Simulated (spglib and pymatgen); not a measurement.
A powder of Yb(SiAg)2 is tetragonal.

Simulated powder pattern, Cu Kα, λ = 1.54184 Å (kinematic, ideal powder, no thermal factors, no anomalous dispersion; the 18 strongest lines at most, above 1 %, up to 2θ = 90°):

```csv
2θ (°),I/Imax (%)
22.44,26
33.02,26
34.08,18
34.19,100
42.25,34
48.18,12
48.36,7.9
54.65,13
55.36,18
61.07,14
61.29,11
65.99,9.3
71.75,3.1
72.02,7.9
72.09,22
81.41,3.0
86.62,3.5
86.94,7.8
```

Question: Index the lines and give the lattice centring and cell parameters.

Answer: Centring I, a = 4.2778 Å, b = 4.2778 Å, c = 10.5239 Å, α = 90.00°, β = 90.00°, γ = 90.00°. Lines: 22.44° (101), 33.02° (103), 34.08° (004), 34.19° (112), 42.25° (200), 48.18° (105), 48.36° (211), 54.65° (213), 55.36° (204), 61.07° (116), 61.29° (220), 65.99° (215), 71.75° (008), 72.02° (224), 72.09° (312), 81.41° (217), 86.62° (323), 86.94° (208). The structure behind the pattern has space group I4/mmm (No. 139); the lines alone need not fix it.

The structure is the DFT-relaxed one (GGA, GGA+U or r2SCAN) of Materials Project entry mp-10668. Analysis: spglib and pymatgen, 0.01 Å.
